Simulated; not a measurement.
Molecule: sum formula H4SiO3Br, charge 1, multiplicity 1. It need not be the lowest isomer of its formula. 
Structure (B3LYP-D3(BJ)/def2-TZVP minimum search):
SMILES: Br[Si](O)(O)[OH2+]
```xyz
9

Si     0.0967    -0.3218    -0.6680
Br    -0.2801     0.2868     1.3665
O      0.6532     1.1187    -1.6119
O     -1.1890    -0.6128    -1.5712
O      1.4152    -1.1898    -0.9164
H      0.0557     1.5245    -2.2643
H     -2.0264    -0.9628    -1.2490
H      1.7983    -1.8101    -0.2873
H      1.5866     1.1853    -1.8794
```
Charge +1, spin multiplicity 1.

Basis-set convergence of Hartree-Fock and CCSD(T) correlation energies (hartree) with the program. Valence correlation only, unless marked. No spin-orbit coupling. Frozen are the shells of the preceding noble gas and the d and f shells that filled before the atom's block. No relativistic terms.

| basis | functions | E(HF) | E(corr, CCSD(T)) | rough core time |
|---|---|---|---|---|
| def2-SVP | 112 | -3087.60708 | -0.81510 | under 20 s |
| def2-TZVPP | 239 | [?] | [?] | 90 s |

### Question
Some entries are withheld; supply them.

### Answer

- def2-TZVPP, E(HF): -3088.33246
- def2-TZVPP, E(corr, CCSD(T)): -1.05043
